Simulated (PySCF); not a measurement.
Gas-phase reaction: HNC + 2 C₄H₈ (trans-2-butene) ⇌ CH₃NH₂ + 4 C₂H₃ (vinyl)

Method: PySCF energies (xtb for GFN2) plus ideal-gas RRHO corrections (1 bar). † marks an energy on the PBE0/def2-TZVP geometry and frequencies; other levels use their own. Open shells (unrestricted): C₂H₃ (vinyl) (multiplicity 2); the rest are closed-shell singlets. GFN2 has no spin-polarisation term. B3LYP is the form with VWN-RPA correlation. The harmonic model lacks anharmonicity and excited electronic states, which grow with temperature; levels with a mode under 35 cm⁻¹ are left out. Internal rotation in C₄H₈ (trans-2-butene), CH₃NH₂ is treated as a harmonic vibration of one conformer, which makes the entropy rough.

ΔH° and ΔS° at 298 K: B3LYP/def2-TZVP† 935 kJ, 386 J/K; BLYP/def2-TZVP† 906 kJ, 386 J/K; GFN2-xTB 1153 kJ, 381 J/K; PBE0/def2-QZVP† 964 kJ, 386 J/K; PBE0/def2-TZVP 970 kJ, 386 J/K; r2SCAN/def2-TZVP† 926 kJ, 386 J/K.

Question: With the heat capacities included, give log10 K (1 bar) at 1000, 1200, 1400, 2000, 2500 K from B3LYP/def2-TZVP†, BLYP/def2-TZVP†, GFN2-xTB, PBE0/def2-QZVP†, PBE0/def2-TZVP, r2SCAN/def2-TZVP†.

Answer: 
```tsv
T (K)	B3LYP/def2-TZVP†	BLYP/def2-TZVP†	GFN2-xTB	PBE0/def2-QZVP†	PBE0/def2-TZVP	r2SCAN/def2-TZVP†
1000	-28.6	-27.2	-40.2	-30.2	-30.5	-28.2
1200	-20.6	-19.3	-30.2	-21.8	-22.1	-20.2
1400	-14.9	-13.8	-23.1	-15.9	-16.2	-14.5
2000	-4.7	-3.9	-10.4	-5.4	-5.6	-4.4
2500	0.0	0.6	-4.6	-0.6	-0.8	0.2
```
